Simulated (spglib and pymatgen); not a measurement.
**CaGe2O5: one structure**

The cell below is in an arbitrary setting: basis, origin, orientation and order of atoms are not standard.

```xyz
16
Lattice="0.5661 -4.4030 6.3385 0.5661 4.4030 6.3385 -2.7156 8.8060 6.3385" Properties=species:S:1:pos:R:3 pbc="T T T"
Ca     0.1527    -2.2420     5.0969
Ca    -1.2052     3.5527     8.2662
Ge    -0.5263     0.6554     6.6816
Ge    -1.8841     9.4614     9.8509
Ge     0.1527     3.4301     5.0969
Ge    -1.2052     6.6867     8.2662
O      0.1527     0.0508     5.0969
O     -1.4292     9.9880    13.4855
O     -0.0714     0.1288    10.3162
O     -0.4151     5.5850     9.3855
O     -1.4691     2.4339    10.4926
O     -2.2990     7.6829     9.2091
O     -1.7729     4.5318    12.5547
O     -0.9412     2.4339     6.0399
O     -0.6391     5.6630    14.6048
O     -0.1113    -1.1232     7.3233
```

Problem. What is the symmetry of this crystal? Give space group, standard cell and sites.

Solution. Monoclinic, point group 2/m, Pearson symbol mS32; the primitive cell holds 16 atoms. Sites, in one of the equivalent choices of origin:

Space group C2/c (No. 15); a = 6.5634 Å, b = 8.8060 Å, c = 6.8958 Å, α = γ = 90.00°, β = 113.19°

```csv
atom,site,symmetry,x,y,z
Ca,4e,2,0.0000,0.6710,0.2500
Ge,4e,2,0.0000,0.3151,0.2500
Ge,4a,-1,0.0000,0.0000,0.0000
O,8f,1,0.1051,0.2020,0.1012
O,8f,1,0.3066,0.0598,0.5734
O,4e,2,0.0000,0.0687,0.7500
```

The structure is the DFT-relaxed one (GGA, GGA+U or r2SCAN) of Materials Project entry mp-3707. By spglib and pymatgen, symprec 0.01 Å.
